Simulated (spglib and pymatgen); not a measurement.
A powder of Pr2MgCu2 is tetragonal.

Simulated powder pattern, Mo Kα, λ = 0.71073 Å (kinematic, ideal powder, no thermal factors, no anomalous dispersion; the 18 strongest lines at most, above 1 %, up to 2θ = 45°):

```csv
2θ (°),I/Imax (%)
7.34,20
10.38,11
11.61,14
14.88,22
15.76,100
16.45,25
20.85,6.6
21.35,12
21.50,13
22.13,11
24.04,16
24.61,9.8
27.07,12
28.78,6.7
30.21,12
30.48,9.2
30.94,7.7
34.39,9.9
```

**Question.** Assign Miller indices and find the cell.

**Answer.** Centring P, a = 7.8564 Å, b = 7.8564 Å, c = 3.8373 Å, α = 90.00°, β = 90.00°, γ = 90.00°. Lines: 7.34° (110), 10.38° (200), 11.61° (210), 14.88° (201), 15.76° (211), 16.45° (310), 20.85° (400), 21.35° (002), 21.50° (410), 22.13° (330), 24.04° (411), 24.61° (331), 27.07° (312), 28.78° (511), 30.21° (521), 30.48° (412), 30.94° (332), 34.39° (213). The structure behind the pattern has space group P4/mbm (No. 127); the lines alone need not fix it.

Coordinates from mp-1205577 of the Materials Project (computed, not measured). By spglib and pymatgen, symprec 0.01 Å.
